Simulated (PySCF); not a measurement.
Gas-phase reaction: H2SiNH + SiH2Cl → NH + SiH4 + SiCl

Method: PySCF energies (xtb for GFN2) plus ideal-gas RRHO corrections (1 bar). † marks an energy on the PBE0/def2-TZVP geometry and frequencies; other levels use their own. CCSD(T) freezes the core. 6-31G* has spherical d functions here. Open shells (unrestricted): SiH2Cl (multiplicity 2), NH (multiplicity 3), SiCl (multiplicity 2, electronic degeneracy 4); the rest are closed-shell singlets. GFN2 has no spin-polarisation term. Spin-orbit splitting is ignored; it lowers the true energy and changes the entropy of SiCl. B3LYP is the form with VWN-RPA correlation. H2SiNH, SiH2Cl: computed as isolated molecules; such fragments, hydroxides, amides, oligomers or adducts are transient or little studied in the gas. CCSD(T) isn't extrapolated to the basis-set limit; its ΔH°(298 K) is 284.7 kJ in def2-SVP and 321.7 kJ in def2-TZVPP. The harmonic model lacks anharmonicity and excited electronic states, which grow with temperature; levels with a mode under 35 cm⁻¹ are left out. Warning, large T1 diagnostic: H2SiNH (CCSD(T)/def2-SVP†).

ΔH° and ΔS° at 298 K: B3LYP/6-31G* 297 kJ, 117 J/K; CCSD(T)/def2-SVP† 285 kJ, 117 J/K; GFN2-xTB 658 kJ, 115 J/K; HF/def2-TZVP† 138 kJ, 117 J/K; M06-2X/def2-TZVP† 342 kJ, 117 J/K; PBE0/def2-SVP† 318 kJ, 117 J/K.

**Question.** With the heat capacities included, give log10 K (1 bar) at 500, 800, 1200, 1600, 2000 K from B3LYP/6-31G*, CCSD(T)/def2-SVP†, GFN2-xTB, HF/def2-TZVP†, M06-2X/def2-TZVP†, PBE0/def2-SVP†.

**Answer.** 
| T (K) | B3LYP/6-31G* | CCSD(T)/def2-SVP† | GFN2-xTB | HF/def2-TZVP† | M06-2X/def2-TZVP† | PBE0/def2-SVP† |
|---|---|---|---|---|---|---|
| 500 | -24.9 | -23.6 | -62.8 | -8.3 | -29.6 | -27.1 |
| 800 | -13.3 | -12.5 | -37.0 | -2.9 | -16.2 | -14.6 |
| 1200 | -6.8 | -6.3 | -22.7 | 0.1 | -8.8 | -7.7 |
| 1600 | -3.6 | -3.2 | -15.5 | 1.5 | -5.1 | -4.3 |
| 2000 | -1.7 | -1.4 | -11.3 | 2.4 | -2.9 | -2.3 |
